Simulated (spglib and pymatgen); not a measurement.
A powder of La₂Ni₂I is hexagonal.

Simulated powder pattern, Cu Kα, λ = 1.54184 Å (kinematic, ideal powder, no thermal factors, no anomalous dispersion; the 18 strongest lines at most, above 1 %, up to 2θ = 90°):

| 2θ (°) | I/Imax (%) |
|---|---|
| 9.98 | 11 |
| 24.94 | 21 |
| 26.93 | 19 |
| 30.27 | 4.8 |
| 32.20 | 100 |
| 39.61 | 20 |
| 40.74 | 9.2 |
| 43.93 | 41 |
| 54.28 | 5.7 |
| 55.50 | 21 |
| 58.12 | 10 |
| 60.62 | 5.5 |
| 61.45 | 16 |
| 70.03 | 4.9 |
| 73.35 | 18 |
| 75.62 | 4.8 |
| 77.83 | 5.3 |
| 80.76 | 6.7 |

Problem. Index the lines and give the lattice centring and cell parameters.

Solution. Centring P, a = b = 4.122 Å, c = 8.859 Å, α = β = 90.00°, γ = 120.00°. Lines: 9.98° (0001), 24.94° (1 0 -1 0), 26.93° (1 0 -1 1), 30.27° (0003), 32.20° (1 0 -1 2), 39.61° (1 0 -1 3), 40.74° (0004), 43.93° (1 1 -2 0), 54.28° (1 1 -2 3), 55.50° (2 0 -2 2), 58.12° (1 0 -1 5), 60.62° (2 0 -2 3), 61.45° (1 1 -2 4), 70.03° (1 1 -2 5), 73.35° (2 1 -3 2), 75.62° (2 0 -2 5), 77.83° (2 1 -3 3), 80.76° (3 0 -3 0). The structure behind the pattern has space group P-6m2 (No. 187); the lines alone need not fix it.

The structure is the DFT-relaxed one (GGA, GGA+U or r2SCAN) of Materials Project entry mp-1070264. By spglib and pymatgen, symprec 0.01 Å.
